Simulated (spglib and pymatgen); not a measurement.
Total pair distribution g(r) of the ideal crystal, all pairs weighted alike, broadened by a Gaussian of σ = 0.08 Å:

(r (Å), g(r)): (1.3, 0.00); (1.4, 0.10); (1.5, 1.06); (1.6, 2.58); (1.7, 1.96); (1.8, 0.78); (1.9, 0.18); (2.0, 0.15); (2.1, 0.22); (2.2, 0.07); (2.3, 0.06); (2.4, 0.65); (2.5, 2.19); (2.6, 2.71); (2.7, 2.21); (2.8, 1.09); (2.9, 0.75); (3.0, 1.21); (3.1, 0.74); (3.2, 0.13); (3.3, 0.11); (3.4, 0.51); (3.5, 1.06); (3.6, 1.29); (3.7, 1.23); (3.8, 1.43); (3.9, 1.97); (4.0, 1.58); (4.1, 0.92); (4.2, 0.57); (4.3, 0.39); (4.4, 0.40); (4.5, 0.54); (4.6, 1.11); (4.7, 1.25); (4.8, 0.55); (4.9, 0.60); (5.0, 1.20); (5.1, 1.69); (5.2, 1.97); (5.3, 1.45); (5.4, 0.84); (5.5, 0.62); (5.6, 1.09); (5.7, 1.63); (5.8, 1.12); (5.9, 0.67); (6.0, 0.53)

To which candidate does the pair distribution belong?
A) LuRu3C, Pm-3m (No. 221), a = b = c = 4.1025 Å, α = β = γ = 90.00°
B) LuB2C, Pbam (No. 55), a = 6.6553 Å, b = 6.7735 Å, c = 3.5765 Å, α = β = γ = 90.00°
C) LuRh3C, Pm-3m (No. 221), a = b = c = 4.1155 Å, α = β = γ = 90.00°
D) Lu3TlC, Pm-3m (No. 221), a = b = c = 4.7461 Å, α = β = γ = 90.00°

B, LuB2C, Pbam (No. 55), a = 6.6553 Å, b = 6.7735 Å, c = 3.5765 Å, α = β = γ = 90.00°

Other candidates: LuRu3C, DFT-relaxed, Materials Project mp-1207093; LuRh3C, DFT-relaxed, Materials Project mp-10699; Lu3TlC, DFT-relaxed, Materials Project mp-10607.

The structure is the DFT-relaxed one (GGA, GGA+U or r2SCAN) of Materials Project entry mp-1105800. Worked out with spglib and pymatgen to 0.01 Å.
